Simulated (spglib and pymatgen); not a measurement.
Simulated powder pattern, Cu Kα1, λ = 1.54056 Å (kinematic, ideal powder, no thermal factors, no anomalous dispersion; the 14 strongest lines at most, above 1 %, up to 2θ = 90°):

```csv
2θ (°),I/Imax (%)
11.01,61
22.13,48
26.54,68
27.59,67
28.25,74
28.27,100
29.00,59
29.05,47
29.26,50
30.36,58
30.69,87
31.34,67
33.46,71
33.51,95
```

Problem. Which structure gives this pattern?
A. Rb2LaI5, Pnma (No. 62), a = 14.8206 Å, b = 10.1285 Å, c = 9.3659 Å, α = β = γ = 90.00°
B. K2LaI5, Pnma (No. 62), a = 14.4879 Å, b = 9.9612 Å, c = 9.2249 Å, α = β = γ = 90.00°
C. La5C2I9, P-1 (No. 2), a = 8.1483 Å, b = 10.2489 Å, c = 14.5666 Å, α = 79.46°, β = 80.61°, γ = 85.26°
D. La2Rh2I, P6₃/mmc (No. 194), a = b = 4.3219 Å, c = 17.7199 Å, α = β = 90.00°, γ = 120.00°

Solution. C, La5C2I9, P-1 (No. 2), a = 8.1483 Å, b = 10.2489 Å, c = 14.5666 Å, α = 79.46°, β = 80.61°, γ = 85.26°

Other candidates: Rb2LaI5, DFT-relaxed, Materials Project mp-1209667; La2Rh2I, DFT-relaxed, Materials Project mp-1206875; K2LaI5, DFT-relaxed, Materials Project mp-1212017.

Structure: Materials Project mp-567320, relaxed with DFT. (spglib and pymatgen; tolerance 0.01 Å.)
